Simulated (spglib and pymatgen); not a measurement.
Film: CaNiGe, P4/nmm, origin choice 1 (No. 129), a = b = 4.1543 Å, c = 6.6379 Å, α = β = γ = 90.00°.

Substrate: SrTiO3, Pm-3m (No. 221), a = b = c = 3.9127 Å, α = β = γ = 90.00°; face (110).

Q: Find a small coincidence cell for low-index faces of CaNiGe on SrTiO3 (110), and its misfit.

A: This is not unique; one that fits is lattice matching after Zur and McGill, cells up to 250 Å², about 3 % in length and 1 % in angle, strain as put on the film; geometry alone, chemistry at the interface ignored.

```
film face  film meshes  substrate meshes  area (Å²)  side 1 (Å)  side 2 (Å)  angle (°)  strain 1 (%)  strain 2 (%)
---------  -----------  ----------------  ---------  ----------  ----------  ---------  ------------  ------------
(001)             none                 –          –           –           –          –             –             –
(100)                7                 9      194.9        6.78       28.75       90.0          +2.1          -1.1
(110)                5                 9      194.9        6.78       28.75       90.0          +2.1          -2.1
(101)                4                 6      129.9        7.83       16.60       90.0          -0.1          -0.1
```

SrTiO3: Coordinates from mp-5229 of the Materials Project (computed, not measured).

Structure: Materials Project mp-1077470, relaxed with DFT. (spglib and pymatgen; tolerance 0.01 Å.)
